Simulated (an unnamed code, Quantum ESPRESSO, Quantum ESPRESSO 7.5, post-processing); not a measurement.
# Ballistic transmission: C4 chain between two Zn chains

How well does the junction conduct in the ballistic limit? It is: C4 chain between two Zn chains.

Method: plane-wave DFT, PBE, GBRV ultrasoft pseudopotentials (cross-check by the unnamed code with PAW datasets), in Quantum ESPRESSO 7.5.

## Step 1: The structure

The cell holds 16 atoms: 12 Zn and 4 C. Cell: a = 7.500 Å, b = 7.500 Å, c = 36.118 Å, α = 90.0°, β = 90.0°, γ = 90.0°. Regions: left lead, 6 atoms (6 Zn); channel, 4 atoms (4 C); right lead, 6 atoms (6 Zn). Vacuum lies along a and b. The structure is stacked along c, and the current runs across the ab planes.

## Step 2: Ground state

One periodic cell holds a stretch of lead, the junction and more lead; the atoms stay as built.

Contents of scf.in:

```
&control
  prefix = 'scf'
  outdir = './out'
  pseudo_dir = './pseudo'
  calculation = 'scf'
  tprnfor = .true.
/
&system
  ibrav = 0
  nat = 16
  ntyp = 2
  ecutwfc = 34
  ecutrho = 170
  occupations = 'smearing'
  smearing = 'mv'
  degauss = 0.01
/
&electrons
  conv_thr = 1e-07
  mixing_beta = 0.25
  electron_maxstep = 120
  mixing_mode = 'local-TF'
/
ATOMIC_SPECIES
  Zn  65.3800  zn_pbe_v1.uspp.F.UPF
  C   12.0110  c_pbe_v1.2.uspp.F.UPF
CELL_PARAMETERS angstrom
  7.50000000000000 0.00000000000000 0.00000000000000
  0.00000000000000 7.50000000000000 0.00000000000000
  0.00000000000000 0.00000000000000 36.11800000000000
ATOMIC_POSITIONS crystal
  Zn  0.500000000000 0.500000000000 0.000000000000
  Zn  0.500000000000 0.500000000000 0.071986267235
  Zn  0.500000000000 0.500000000000 0.143972534470
  Zn  0.500000000000 0.500000000000 0.215958801706
  Zn  0.500000000000 0.500000000000 0.287945068941
  Zn  0.500000000000 0.500000000000 0.359931336176
  C   0.500000000000 0.500000000000 0.411401517249
  C   0.500000000000 0.500000000000 0.445456559056
  C   0.500000000000 0.500000000000 0.482557173708
  C   0.500000000000 0.500000000000 0.516612215516
  Zn  0.500000000000 0.500000000000 0.568082396589
  Zn  0.500000000000 0.500000000000 0.640068663824
  Zn  0.500000000000 0.500000000000 0.712054931059
  Zn  0.500000000000 0.500000000000 0.784041198294
  Zn  0.500000000000 0.500000000000 0.856027465530
  Zn  0.500000000000 0.500000000000 0.928013732765
K_POINTS automatic
  1 1 3 0 0 0
```

Launch:

```console
> OMP_NUM_THREADS=1 mpirun -n 4 pw.x -nk 1 -in scf.in > scf.out
```

The runs that follow: the open system; cross-check with the unnamed code; all levels side by side. Settings of the main run: cutoff 34 Ry, smearing, Marzari-Vanderbilt smearing, smearing width 0.01 Ry, SCF threshold 1.00e-7 Ry, gbrv-pbe-1.5 potentials, 1×1×3 k-mesh, mpi ranks 4, pools 1, omp threads 1.

Q: Predict the conductance by pwcond, in doubt.

pwcond (PBE, GBRV ultrasoft) gives 0 G₀ and the unnamed code (PAW) 3.1e-4 G₀ a cell at the Fermi level; the pwcond value is in doubt, since its lead, cut out of the junction cell, has no channel at the Fermi level while the second code's lead has. No independent third code was run. The geometry is as built, not relaxed, and the leads are short.

| Quantity | Value |
| --- | --- |
| conductance by pwcond, in doubt | 0 G₀ |
| conductance by the unnamed code | 3.1e-4 G₀ |

Measured cost of this study's runs, whether or not they are used above (PBE, Zn3C, 16 atoms), on shared hosts:

| program | run | k-mesh | cutoff | hardware | wall time |
| --- | --- | --- | --- | --- | --- |
| unnamed code | SCF and transmission | 1×1×4 | 420 eV | 4 threads of Arm Neoverse V2 | 47 s |

Each time is that of one step. Some steps read the files of earlier runs, which need not all be listed here.

[Logs are printed without paths, hosts, clocks, repeated set-up lines and the standing remarks that a program may print on its own settings, such as how far it seeks lower states.]

[Hosts, paths, dates, database ids (printed as entryN), source tags and the programs' standing remarks are cut or masked in the printed files.]

[Maps of the electrostatic potential energy from the unnamed code leave out the sawtooth potential of an applied field or a dipole correction, so their vacuum need not be flat; planar profiles and work functions include it.]
